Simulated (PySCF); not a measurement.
Gas-phase reaction: 2 GeHCl + 4 HCl → Ge2H6 + 3 Cl2

Computed with PySCF and rigid-rotor harmonic-oscillator thermochemistry at 1 bar. † marks an energy on the PBE0/def2-TZVP geometry and frequencies; other levels use their own. MP2 and CCSD(T) freeze the core. 6-31G* has spherical d functions here. All species are closed-shell singlets. Ge: all electrons, no relativistic terms. GeHCl: computed as isolated molecules; such fragments, hydroxides, amides, oligomers or adducts are transient or little studied in the gas. MP2 isn't extrapolated to the basis-set limit; its ΔH°(298 K) is 465.3 kJ in def2-SVP and 423.5 kJ in def2-TZVPP. CCSD(T) isn't extrapolated to the basis-set limit; its ΔH°(298 K) is 459.1 kJ in def2-SVP and 415.0 kJ in def2-TZVPP. The harmonic model lacks anharmonicity and excited electronic states, which grow with temperature; levels with a mode under 35 cm⁻¹ are left out. Internal rotation in Ge2H6 is treated as a harmonic vibration of one conformer, which makes the entropy rough.

```json
[
 {"level": "BLYP/def2-TZVP†", "ΔE electronic, kJ": "422", "ΔH°(298 K), kJ": "433", "ΔS°(298 K), J/K": "-308", "ΔG°(2000 K), kJ": "1023"},
 {"level": "CCSD(T)/def2-SVP†", "ΔE electronic, kJ": "448", "ΔH°(298 K), kJ": "459", "ΔS°(298 K), J/K": "-308", "ΔG°(2000 K), kJ": "1049"},
 {"level": "HF/6-31G*", "ΔE electronic, kJ": "475", "ΔH°(298 K), kJ": "485", "ΔS°(298 K), J/K": "-310", "ΔG°(2000 K), kJ": "1085"},
 {"level": "HF/def2-TZVP†", "ΔE electronic, kJ": "473", "ΔH°(298 K), kJ": "484", "ΔS°(298 K), J/K": "-308", "ΔG°(2000 K), kJ": "1073"},
 {"level": "MP2/def2-SVP†", "ΔE electronic, kJ": "454", "ΔH°(298 K), kJ": "465", "ΔS°(298 K), J/K": "-308", "ΔG°(2000 K), kJ": "1055"},
 {"level": "MP2/def2-TZVPP†", "ΔE electronic, kJ": "412", "ΔH°(298 K), kJ": "423", "ΔS°(298 K), J/K": "-308", "ΔG°(2000 K), kJ": "1013"},
 {"level": "PBE/def2-SVP", "ΔE electronic, kJ": "395", "ΔH°(298 K), kJ": "404", "ΔS°(298 K), J/K": "-304", "ΔG°(2000 K), kJ": "982"},
 {"level": "ωB97M-V/def2-TZVP†", "ΔE electronic, kJ": "401", "ΔH°(298 K), kJ": "412", "ΔS°(298 K), J/K": "-308", "ΔG°(2000 K), kJ": "1001"}
]
```
ΔH° is lowest at PBE/def2-SVP and highest at HF/6-31G*. No reference value is set beside these.
